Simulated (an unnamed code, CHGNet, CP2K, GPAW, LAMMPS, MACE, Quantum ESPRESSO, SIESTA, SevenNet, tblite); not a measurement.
# Running glassy 62GeO2-38BaO (mol %) (76 atoms) with GPAW, part 2 of 2

Wanted: GPAW inputs and outputs for glassy 62GeO2-38BaO (mol %) (76 atoms), checked against a plane-wave reference.

Program: GPAW 26.7.0; the method stands at each step. Banners, paths, timers and routine set-up lines are dropped from the logs unmarked, and long logs keep their key lines alone; longer cuts are marked.

So far. Step 4 (PBE, grid h 0.24 Å): Against the first run (49 %), the force difference from the reference is 32 % (15 SCF steps against 10). Step 5 (PBE, LCAO szp(dzp), h 0.18 Å): Against the first run (49 %), the force difference from the reference is 58 %, with 761 basis functions against 1164: the smaller basis costs accuracy.

## Step 6: PBE, LCAO sz(dzp), h 0.18 Å

Method: Kohn-Sham DFT, PBE, PAW, atomic orbitals (sz(dzp)).

The input, run.py:

```python
import numpy as np
from ase.io import read
from gpaw import GPAW, FermiDirac

atoms = read("structure.xyz")
atoms.calc = GPAW(
    mode="lcao",
    basis="sz(dzp)",
    h=0.18,
    xc="PBE",
    kpts={"size": (1, 1, 1), "gamma": True},
    occupations=FermiDirac(0.05),
    maxiter=200,
    symmetry={"point_group": False},
    txt="gpaw.txt",
)
energy = atoms.get_potential_energy(force_consistent=True)
forces = atoms.get_forces()
print(f"energy {energy:.6f} eV")
print("forces (eV/A)")
for i, (a, f) in enumerate(zip(atoms, forces)):
    print(f"{i:4d} {a.symbol:2s} {f[0]:10.5f} {f[1]:10.5f} {f[2]:10.5f}")
print(f"Fermi level {atoms.calc.get_fermi_level():.4f} eV")
for k in range(len(atoms.calc.get_ibz_k_points())):
    for s in range(atoms.calc.get_number_of_spins()):
        e = atoms.calc.get_eigenvalues(kpt=k, spin=s)
        n = np.searchsorted(e, atoms.calc.get_fermi_level())
        print(f"k {k} spin {s} levels about the Fermi level:", np.round(e[max(n - 6, 0):n], 4).tolist(), "|", np.round(e[n:n + 6], 4).tolist())
```

The input, structure.xyz:

```xyz
76
Lattice="10.75748 0.00000 0.00000 0.00000 10.75748 0.00000 0.00000 0.00000 10.75748" Properties=species:S:1:pos:R:3 pbc="T T T"
[... 76 atom lines left out: the same atoms as in the first run ...]
```

Launch:

```console
> OMP_NUM_THREADS=1 python run.py > output.txt
```

What it wrote:

```text
energy -393.801190 eV
forces (eV/A)
   0 Ge   -0.92451   -0.22273    1.73562
   1 Ge   -1.21972   -0.77930   -0.04622
   2 Ge    0.74765    1.52381   -0.33988
   3 Ge    0.39553   -0.10401    0.66527
   4 Ge    0.43343    0.63189   -0.52037
   5 Ge    0.25231   -0.77311    1.57624
   6 Ge    0.58129    0.30833    0.90540
   7 Ge   -0.39022    1.03177   -2.30504
   8 Ge    1.39316    1.30270   -0.42164
   9 Ge   -0.46180   -0.32565    0.72716
  10 Ge   -1.00048   -0.29913   -1.79792
  11 Ge   -0.46099   -0.34187   -0.71128
[...]
71 O    -0.68627    5.67282   -0.31974
  72 O    -3.68921   -0.62607   -2.95865
  73 O    -2.45349   -1.02939    0.87774
  74 O     1.16356   -2.21258   -4.61861
  75 O    -0.48516   -0.44696    2.08960
Fermi level 6.2436 eV
k 0 spin 0 levels about the Fermi level: [5.0485, 5.1852, 5.2246, 5.3193, 5.4188, 5.7237] | [6.7633, 8.278, 8.5528, 8.6753, 8.735, 8.7807]
```

gpaw.txt:

```text
Input parameters:
  mode=LCAO(),
  basis={'default': 'sz(dzp)'},
  h=0.18,
  kpts=MonkhorstPack(size=(1, 1, 1), gamma=True),
  maxiter=200,
  occupations=Occupations(name='fermi-dirac', width=0.05, fixmagmom=False),
  symmetry=Symmetry(point_group=False),
  xc=XC(name='PBE')
[... lines left out ...]
  Fermi-Dirac:
[... lines left out ...]
convergence criteria:
- Maximum [total energy] change in last 3 cyles: 0.0005 eV / valence electron
[... lines left out ...]
Converged in 11 steps
[... lines left out ...]
  Free energy:    -393.801190
[... lines left out ...]
Fermi level: 6.244
[... lines left out ...]
|          0 |       -21.846 |     2.000 |
|        ... |               |           |
|        224 |         4.986 |     2.000 |
|        225 |         5.032 |     2.000 |
[...]
|        239 |         9.149 |     0.000 |
|        ... |               |           |
|        282 |        11.761 |     0.000 |
Gap: 1.040 eV
Transition (v -> c):
  (s=0, k=0, n=231, [0.00, 0.00, 0.00]) -> (s=0, k=0, n=232, [0.00, 0.00, 0.00])
No difference between direct/indirect transitions
```

Numbers from this run, and their distance from the reference:

- r.m.s. force component: 1.798 eV/Å
- r.m.s. difference of force components: 885.1 meV/Å
- longest difference of force vectors: 3055 meV/Å
- force difference over r.m.s. force: 83.73 %
- slope of forces against the reference's: 1.596
- correlation of force components: 0.9384
- gap (highest filled to lowest empty level): 1.04 eV
- gap difference: -0.5772 eV

This is a coarse setting, run to see what it loses.

Against the first run (49 %), the force difference from the reference is 84 %, with 403 basis functions against 1164: the smaller basis costs accuracy.

## Step 7: The ladder

Differences are against the plane-wave reference, forces as r.m.s. over components; share is that over the reference's r.m.s. force, slope the least-squares factor from reference forces to these. Total energies of different programs have different zeros and aren't compared.

| run | Δ force, r.m.s. (meV/Å) | share (%) | slope | Δ gap (eV) | cores |
| --- | --- | --- | --- | --- | --- |
| reference | - | - | - | - | 4 |
| GPAW PBE, LCAO dzp, h 0.18 Å | 519 | 49.1 | 1.411 | -0.171 | 1 |
| GPAW PBE, LCAO dzp, h 0.28 Å (coarse) | 1487 | 141 | 1.357 | -0.146 | 1 |
| GPAW PBE, grid h 0.24 Å (coarse) | 343 | 32.4 | 1.165 | 0.0254 | 2 |
| GPAW PBE, LCAO szp(dzp), h 0.18 Å (coarse) | 618 | 58.5 | 1.509 | -0.278 | 1 |
| GPAW PBE, LCAO sz(dzp), h 0.18 Å (coarse) | 885 | 83.7 | 1.596 | -0.577 | 1 |

Rows marked coarse were listed beforehand as settings not expected to be converged; some can still land near the reference.

Within one program, basis, potentials and functional, energies share a zero. Each run against its twin at the usual cutoff or grid and solver:

| run | twin | Δ energy (meV/atom) | Δ force, r.m.s. (meV/Å) |
| --- | --- | --- | --- |
| GPAW PBE, LCAO dzp, h 0.28 Å | LCAO dzp, h 0.18 Å | 556 | 1410 |

## Step 8: What came out

```yaml
nearest_in_forces: GPAW PBE, grid h 0.24 Å (coarse), 32 %
```

What this shows: The PBE run in local orbitals, coarse settings apart, differs by 49 % (GPAW PBE, LCAO dzp, h 0.18 Å); basis, grid and potentials can all enter, and differences of this size make the forces unusable. Runs with settings chosen to be coarse differ by 32 % (GPAW PBE, grid h 0.24 Å) to 141 % (GPAW PBE, LCAO dzp, h 0.28 Å), their programs' other errors included. GPAW PBE, LCAO szp(dzp), h 0.18 Å stiffens the forces by a factor of 1.51 while following their directions (correlation 0.982); the difference isn't even, but is largest on one element. At the same functional, gaps differ from the reference's 1.62 eV by between -0.58 and +0.03 eV. The potentials hold different valence shells: 644 electrons in the reference, 464 in GPAW; this bears on differences. GPAW's setups keep the filled d shell of Ge in the core. The quench rate of 20 K/ps is many orders above laboratory rates, so the cell is likely richer in defects and strain than a real sample. The network of bonds at the start is that of the classical potential that made the cell, and needn't be the one that DFT or experiment would give. The reference's pressure of 6.3 GPa belongs to a cell and atoms that aren't relaxed at this level. The electronic-structure runs sample only Γ, in a cell whose shortest periodic width is 11 Å. Spin–orbit coupling is left out, which matters for the levels of the heavy elements.

[Also dropped from logs without a mark: logging warnings of Python, and SIESTA's first energy breakdown and zero terms.]

[Logs are printed without paths, hosts, clocks, repeated set-up lines and the standing remarks that a program may print on its own settings, such as how far it seeks lower states.]

[Hosts, paths, dates, database ids (printed as entryN), source tags and the programs' standing remarks are cut or masked in the printed files.]

[This study's Quantum ESPRESSO runs used version 7.5.]
